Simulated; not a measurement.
System: MnH2O2 (Pyrochroite), space group P-3m1.

It takes space group P-3m1 (No. 164, trigonal). The conventional cell has a = 3.250 Å, b = 3.250 Å, c = 4.480 Å, α = 90.00°, β = 90.00°, γ = 120.00°. Nearest to Mn lie 6 O at 2.13 Å. Nearest to H lie 1 O at 0.99 Å. Nearest to O lie 1 H at 0.99 Å and 3 Mn at 2.13 Å. Farther neighbours and most contacts between anions are not listed.

```cif
data_structure
_symmetry_space_group_name_H-M 'P 1'
_symmetry_Int_Tables_number 1
_cell_length_a 3.2500
_cell_length_b 6.5000
_cell_length_c 4.4800
_cell_angle_alpha 90.000
_cell_angle_beta 90.000
_cell_angle_gamma 120.000
_cell_volume 81.96
loop_
_atom_site_label
_atom_site_type_symbol
_atom_site_fract_x
_atom_site_fract_y
_atom_site_fract_z
_atom_site_occupancy
Mn1 Mn 0.00000 0.00000 0.00000 1
Mn2 Mn 0.00000 0.50000 0.00000 1
H3 H 0.33333 0.33333 0.44600 1
H4 H 0.33333 0.83333 0.44600 1
H5 H 0.66667 0.16667 0.55400 1
H6 H 0.66667 0.66667 0.55400 1
O7 O 0.33333 0.33333 0.22600 1
O8 O 0.33333 0.83333 0.22600 1
O9 O 0.66667 0.16667 0.77400 1
O10 O 0.66667 0.66667 0.77400 1
```

Level of theory: PBEsol with U = 4 eV on Mn d; plane-wave spin-polarised DFT, collinear, default PAW files, exchange couplings from one run's states. Settings: cutoff 420 eV, 8×4×6 k-mesh, Fermi-Dirac occupations, smearing width 0.02 eV, search for lower states off, 10×5×6 mesh for the sums, bands up to c58, PAW set soft 2, starting moments 4.2 -4.2 0 0 0 0 0 0 0 0 μB. Functional: PBEsol with U = 4 eV on Mn d. Couplings at constrained moments. The cell is a database entry; whether it is the phase that this substance takes at low temperature was not checked, so the results belong to this structure alone. The program's own search for lower states was off in the run that this rests on.

**Question.** Predict the J_ij.

Overlap falls with distance, and the strongest term is that of the nearest shell. The strongest coupling is negative, which favours opposed moments, and the two atoms that it joins are opposed in this run. The largest J_ij, -1.70 meV, joins Mn and Mn at 3.25 Å; values above a tenth of it reach out to 3.25 Å.

J_ij by shell of neighbours. Convention: E = -sum over ordered pairs i != j of J_ij e_i.e_j, unit vectors, each pair twice; J > 0 favours parallel moments.

```
from  to  distance (Å)  count  J_ij (meV)
 Mn1  Mn          3.25      4       -1.70
 Mn2  Mn          3.25      2      -0.366
 Mn1  Mn          4.48      2     0.00932
 Mn1  Mn          5.53      4     -0.0242
 Mn1  Mn          5.53      4     -0.0226
 Mn2  Mn          5.53      4     -0.0124
 Mn1  Mn          5.63      2    -0.00179
 Mn1  Mn          5.63      4     0.00349
 Mn1  Mn          6.50      4      -0.137
 Mn1  Mn          6.50      2      -0.134
 Mn1  Mn          7.19      2      -0.104
 Mn1  Mn          7.19      4     -0.0968
 Mn1  Mn          7.19      2    -0.00559
 Mn1  Mn          7.19      4    -0.00503
 Mn1  Mn          7.89     12    -0.00111
 Mn1  Mn          8.60     12      3.1e-4
 Mn1  Mn          8.96      2      1.0e-5
 Mn1  Mn          9.53     12     -4.3e-5
 Mn1  Mn          9.70     24     -2.2e-4
 Mn1  Mn          9.75      2    -0.00464
 Mn1  Mn          9.75      4    -0.00422
 Mn1  Mn         10.58     12     -3.0e-4
 Mn1  Mn         10.73     12      4.0e-5
 Mn1  Mn         11.07     12      1.0e-4
 Mn1  Mn         11.26      6      1.0e-4
```

Wall times in the study that this comes from, which may hold more runs than are used here (MnH2O2), all on 8 threads of Arm Neoverse V2, shared host:

| run | level | atoms | k-mesh | cutoff | runs | wall time |
| --- | --- | --- | --- | --- | --- | --- |
| SCF | PBEsol+U, spin-polarised | 5 | 8×8×6 | 420 eV | 2 | 1.1 to 1.6 s each |
| SCF | PBEsol+U, spin-polarised | 10 | 8×4×6 | 420 eV | 1 | 3.6 s |
| SCF | PBEsol+U, spin-polarised | 10 | 10×5×10 | 420 eV | 1 | 7.6 s |
| SCF | PBEsol+U, spin-polarised | 10 | 8×8×3 | 420 eV | 1 | 2 s |
| SCF, exchange couplings and bands, from a saved state | PBEsol+U, spin-polarised | 10 | 8×4×6 | 420 eV | 8 | 13 s to 18 min each |
| SCF, exchange couplings and bands, from a saved state | PBEsol, spin-polarised | 10 | 8×4×6 | 420 eV | 1 | 2.6 min |
| SCF, exchange couplings and bands, from a saved state (altered settings) | PBEsol+U, spin-polarised | 10 | 8×4×6 | 420 eV | 3 | 8.5 to 22 s each |
| SCF, exchange couplings and bands, from a saved state | PBEsol+U, spin-polarised | 10 | 10×5×10 | 420 eV | 1 | 61 s |
| SCF (altered settings) | PBEsol, spin-polarised | 5 | 8×8×6 | 420 eV | 1 | 0.46 s |
| SCF, exchange couplings and bands, from a saved state | LDA+U, spin-polarised | 10 | 8×4×6 | 420 eV | 1 | 3 min |
| SCF and magnetic anisotropy, from a saved state | PBEsol+U, spin-polarised | 10 | 8×4×6 | 420 eV | 1 | 31 s |
| SCF, exchange couplings and bands, from a saved state | r2SCAN+U, spin-polarised | 10 | 8×4×6 | 500 eV | 1 | 36 s |
| SCF, exchange couplings and bands, from a saved state (altered settings) | PBEsol+U, spin-polarised | 10 | 8×4×6 | 200 eV | 1 | 7.7 s |

Each time is that of one step. Some steps read the files of earlier runs, which need not all be listed here.

[Logs and program files are shortened in this print: banners, set-up blocks, solver, clock and traceback lines can be left out without a mark of their own.]

[Logs are printed without paths, hosts, clocks, repeated set-up lines and the standing remarks that a program may print on its own settings, such as how far it seeks lower states.]

[Hosts, paths, dates, database ids (printed as entryN), source tags and the programs' standing remarks are cut or masked in the printed files.]

[Where a cell is said to come from a database of computed structures, the database is the Materials Project.]
